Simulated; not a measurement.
InP (zinc blende), cell In32P32, started from the crystal [in the run: it stayed crystalline; mean temperature 288 K (target 300 K)]; MD at a mean temperature of 288 K and a mean pressure of -0.3 GPa, 6.0 ps sampled (in preparation the cell's shape was held), k-points: Γ only, no spin polarisation or spin-orbit coupling.

Prepared by CHGNet MD, then a few hundred DFT steps. On the run's last frame a denser k-mesh moved the forces by 0.017 eV/Å rms, the static pressure by -0.12 GPa and the free energy by -64 meV/atom, which is about how far such values are converged. Warnings of the run: stress scf threshold loose, symmetry auto disabled.

Task: Predict the P-In-P angle; Kohn-Sham gap at the supercell's Γ point, along the run from PBEsol.

Result: 
The P-In-P angle comes out as mean 109°, spread 4°, most frequent near 110° and the Kohn-Sham gap at the supercell's Γ point, along the run is mean 0.42 eV, spread 0.01, from 0.38 to 0.46 eV.
